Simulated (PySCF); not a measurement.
C3H11BO3Si, SMILES C[Si](C)(C)OB(O)O, GFN2-xTB optimised geometry.

```
19

B     -1.70    -0.01     0.00
O     -2.38    -1.20     0.00
H     -3.33    -1.16     0.00
O     -2.34     1.20     0.00
H     -3.29     1.19     0.00
O     -0.37    -0.01     0.00
Si     0.90    -1.03    -0.01
C      0.92    -2.02    -1.65
C      2.41     0.13     0.12
C      0.80    -2.23     1.47
H      1.78    -2.68    -1.71
H      0.96    -1.35    -2.51
H      0.03    -2.62    -1.74
H      2.44     0.83    -0.70
H      3.33    -0.44     0.12
H      2.38     0.71     1.04
H     -0.11    -2.81     1.43
H      0.80    -1.68     2.42
H      1.64    -2.92     1.50
```

Density from PBE0/def2-SVP (PySCF) at that geometry.

Minimum of the electron density along straight lines between bonded atoms, close to the bond critical point (lines longer than 1.1 times the sum of covalent radii, or with two minima, are not listed):

| bond | length / Å | ρ at the minimum / e bohr⁻³ | ∇²ρ there / e bohr⁻⁵ | position (fraction from the first atom) |
|---|---|---|---|---|
| B1–O2 | 1.371 | 0.198 | 1.04 | 0.33 |
| O2–H3 | 0.957 | 0.360 | -2.35 | 0.81 |
| B1–O4 | 1.363 | 0.202 | 1.09 | 0.33 |
| O4–H5 | 0.956 | 0.362 | -2.36 | 0.81 |
| B1–O6 | 1.333 | 0.214 | 1.18 | 0.33 |
| O6–Si7 | 1.638 | 0.122 | 1.04 | 0.59 |
| Si7–C8 | 1.909 | 0.111 | 0.30 | 0.38 |
| Si7–C9 | 1.903 | 0.112 | 0.31 | 0.38 |
| Si7–C10 | 1.909 | 0.111 | 0.30 | 0.38 |
| C8–H11 | 1.085 | 0.271 | -0.96 | 0.62 |
| C8–H12 | 1.087 | 0.271 | -0.96 | 0.62 |
| C8–H13 | 1.086 | 0.271 | -0.97 | 0.62 |
| C9–H14 | 1.086 | 0.271 | -0.97 | 0.62 |
| C9–H15 | 1.085 | 0.271 | -0.96 | 0.62 |
| C9–H16 | 1.086 | 0.271 | -0.97 | 0.62 |
| C10–H17 | 1.086 | 0.271 | -0.97 | 0.63 |
| C10–H18 | 1.087 | 0.271 | -0.96 | 0.62 |
| C10–H19 | 1.085 | 0.271 | -0.96 | 0.62 |
